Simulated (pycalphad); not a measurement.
All values are pycalphad results on the COST 507 light-alloy database (1999) (1 atm), not direct measurements. No gas phase is included, though pure Ti would boil below 3850 K. These are 1990s assessments: newer ones move some temperatures and phases. Kinetics are ignored, which matters at the lower temperatures.

**W-12.75Ti (at.%): equilibrium cooling sequence**

```csv
T (K),phases above,phases below
3519.2,liquid,bcc + liquid
3002.0,bcc + liquid,bcc
```

Changes were sought between steps of 75 K, so a narrower field can be missed.
